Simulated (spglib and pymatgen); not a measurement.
Input:

```
CELL_PARAMETERS angstrom
      4.56022     0.00000     0.00000
      0.00000     4.56022     0.00000
      0.00000     0.00000    11.00766
ATOMIC_POSITIONS crystal
  Li 0.00000 0.00000 0.00000
  Li 0.50000 0.50000 0.00000
  La 0.00000 0.50000 0.25801
  La 0.50000 0.00000 0.74199
  Bi 0.00000 0.50000 0.84192
  Bi 0.50000 0.00000 0.15808
  Bi 0.00000 0.00000 0.50000
  Bi 0.50000 0.50000 0.50000
```

### Question
What is the symmetry of this crystal? Give space group, standard cell and sites.

### Answer
Tetragonal, point group 4/mmm, Pearson symbol tP8; the primitive cell holds 8 atoms. Sites, in one of the equivalent choices of origin:

Space group P4/nmm, origin choice 1 (No. 129); a = b = 4.5602 Å, c = 11.0077 Å, α = β = γ = 90.00°

```json
[
 {"atom": "Li", "site": "2a", "symmetry": "-4m2", "x": "0.0000", "y": "0.0000", "z": "0.0000"},
 {"atom": "La", "site": "2c", "symmetry": "4mm", "x": "0.0000", "y": "0.5000", "z": "0.2580"},
 {"atom": "Bi", "site": "2c", "symmetry": "4mm", "x": "0.5000", "y": "0.0000", "z": "0.1581"},
 {"atom": "Bi", "site": "2b", "symmetry": "-4m2", "x": "0.5000", "y": "0.5000", "z": "0.5000"}
]
```

Coordinates from mp-1095149 of the Materials Project (computed, not measured). Worked out with spglib and pymatgen to 0.01 Å.
